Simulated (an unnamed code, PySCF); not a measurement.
Potential energy curve for Mg₂, singlet.

Levels: RKS-r2SCAN = PySCF with restricted r2SCAN/cc-pVTZ; UKS-r2SCAN = unrestricted r2SCAN/cc-pVTZ run with PySCF; RKS-PBE0 = restricted PBE0/cc-pVTZ (PySCF); UKS-PBE0 = unrestricted PBE0/cc-pVTZ in PySCF; RCCSD = CCSD on RHF/cc-pVTZ, frozen core run with the unnamed code; RCCSD(T) = CCSD(T) on RHF/cc-pVTZ, frozen core in the unnamed code; UCCSD = CCSD on UHF/cc-pVTZ, frozen core in the unnamed code; UCCSD(T) = CCSD(T) on UHF/cc-pVTZ, frozen core (unnamed code); MRCISD+Q = FIC MRCISD+Q on CASSCF(4,8)/cc-pVTZ, frozen core (unnamed code); NEVPT2 = SC NEVPT2 on CASSCF(4,8)/cc-pVTZ, frozen core run with the unnamed code; NEVPT4(SD) = FIC NEVPT4(SD) on CASSCF(4,8)/cc-pVTZ, frozen core (unnamed code); RCCSDT = unnamed code with CCSDT on RHF/cc-pVTZ, frozen core; RCCSDT(Q) = unnamed code with CCSDT(Q) on RHF/cc-pVTZ, frozen core; UCCSDT = CCSDT on UHF/cc-pVTZ, frozen core (unnamed code); UCCSDT(Q) = CCSDT(Q) on UHF/cc-pVTZ, frozen core in the unnamed code; RKS-PBE = restricted PBE/cc-pVTZ (unnamed code); UKS-PBE = unrestricted PBE/cc-pVTZ in the unnamed code; FCI = unnamed code with full CI/cc-pVTZ, frozen core.

All curves are set to zero at 3.97 Å and compared with full CI in the same basis at 3.97, 4.16, 4.52, 4.82, 5.39, 5.95, 6.47, 7.14, 7.90, 8.73, 9.84, 10.77 Å.

**Question.** Order the methods by the spread of their error (largest minus smallest) over these points.

**Answer.** UCCSDT(Q) has the smallest spread and UKS-PBE the largest. In order (kJ/mol): UCCSDT(Q) 0.04, RCCSDT(Q) 0.04, UCCSDT 0.19, RCCSDT 0.19, MRCISD+Q 0.89, RCCSD(T) 0.94, UCCSD(T) 0.94, NEVPT4(SD) 1.37, NEVPT2 3.32, RCCSD 3.66, UCCSD 3.66, RKS-PBE0 5.15, UKS-PBE0 5.15, UKS-r2SCAN 6.00, RKS-r2SCAN 6.00, RKS-PBE 6.72, UKS-PBE 6.72.

Errors against full CI at some of the points (kJ/mol):

| method | 4.82 Å | 5.95 Å | 7.90 Å | 9.84 Å | 10.77 Å |
|---|---|---|---|---|---|
| UCCSDT(Q) | 0.0 | 0.0 | 0.0 | 0.0 | 0.0 |
| RCCSDT(Q) | 0.0 | 0.0 | 0.0 | 0.0 | 0.0 |
| UCCSDT | -0.1 | -0.2 | -0.2 | -0.2 | -0.2 |
| RCCSDT | -0.1 | -0.2 | -0.2 | -0.2 | -0.2 |
| MRCISD+Q | -0.5 | -0.8 | -0.9 | -0.9 | -0.9 |
| RCCSD(T) | -0.6 | -0.8 | -0.9 | -0.9 | -0.9 |
| UCCSD(T) | -0.6 | -0.8 | -0.9 | -0.9 | -0.9 |
| NEVPT4(SD) | -0.8 | -1.2 | -1.3 | -1.4 | -1.4 |
| NEVPT2 | -2.1 | -3.0 | -3.3 | -3.3 | -3.3 |
| RCCSD | -2.3 | -3.3 | -3.6 | -3.7 | -3.7 |
| UCCSD | -2.3 | -3.3 | -3.6 | -3.7 | -3.7 |
| RKS-PBE0 | 4.0 | 5.1 | 5.1 | 5.0 | 5.0 |
| UKS-PBE0 | 4.0 | 5.1 | 5.1 | 5.0 | 5.0 |
| UKS-r2SCAN | 5.0 | 6.0 | 5.7 | 5.5 | 5.5 |
| RKS-r2SCAN | 5.0 | 6.0 | 5.7 | 5.5 | 5.5 |
| RKS-PBE | 5.1 | 6.6 | 6.7 | 6.7 | 6.7 |
| UKS-PBE | 5.1 | 6.6 | 6.7 | 6.7 | 6.7 |

At the minimum RCCSD, UCCSD, NEVPT4(SD) lies far from FCI: another state is possible. The unrestricted determinant behind UCCSD, UCCSDT is spin-contaminated at 2.72 to 3.68 Å (<S²> up to 0.6, against 0.00 for a pure singlet). The unrestricted determinant behind UCCSD(T), UCCSDT(Q) is spin-contaminated at 2.72 to 3.50 Å (<S²> up to 0.6, against 0.00 for a pure singlet).
